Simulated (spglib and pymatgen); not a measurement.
ErNbO4: a form to analyse

An unreduced description of a crystal follows.

```cif
data_Er2Nb2O8
_chemical_formula_sum 'Er2 Nb2 O8'
_space_group_name_H-M_alt 'P 1'
_space_group_IT_number 1
_cell_length_a 5.08656
_cell_length_b 9.18801
_cell_length_c 7.57469
_cell_angle_alpha 88.107
_cell_angle_beta 135.623
_cell_angle_gamma 58.804
loop_
_space_group_symop_operation_xyz
  'x, y, z'
loop_
_atom_site_label
_atom_site_type_symbol
_atom_site_fract_x
_atom_site_fract_y
_atom_site_fract_z
_atom_site_occupancy
Er1 Er 0.71761 0.78572 0.79062 1
Er2 Er 0.03233 0.37836 0.69798 1
Nb1 Nb 0.49003 0.89951 0.17683 1
Nb2 Nb 0.25991 0.26457 0.31177 1
O1 O 0.36296 0.17568 0.11016 1
O2 O 0.44318 0.47110 0.96038 1
O3 O 0.38698 0.98840 0.37844 1
O4 O 0.51242 0.17568 0.69116 1
O5 O 0.25052 0.47110 0.25010 1
O6 O 0.23752 0.98840 0.79744 1
O7 O 0.30676 0.69298 0.52822 1
O8 O 0.49942 0.69298 0.23850 1
```

Question: Determine the space group and list the independent atoms.

Answer: Monoclinic, point group 2/m, Pearson symbol mP12; the primitive cell holds 12 atoms. Sites, in one of the equivalent choices of origin:

Space group P2/c (No. 13); a = 5.087 Å, b = 5.806 Å, c = 5.308 Å, α = γ = 90.00°, β = 93.54°

```
atom  site  symmetry       x       y       z
----  ----  --------  ------  ------  ------
Er      2e         2  0.0000  0.2037  0.2500
Nb      2f         2  0.5000  0.6825  0.2500
O       4g         1  0.2412  0.1109  0.6051
O       4g         1  0.2842  0.4064  0.0405
```

Structure: Materials Project mp-756457, relaxed with DFT. Worked out with spglib and pymatgen to 0.01 Å.
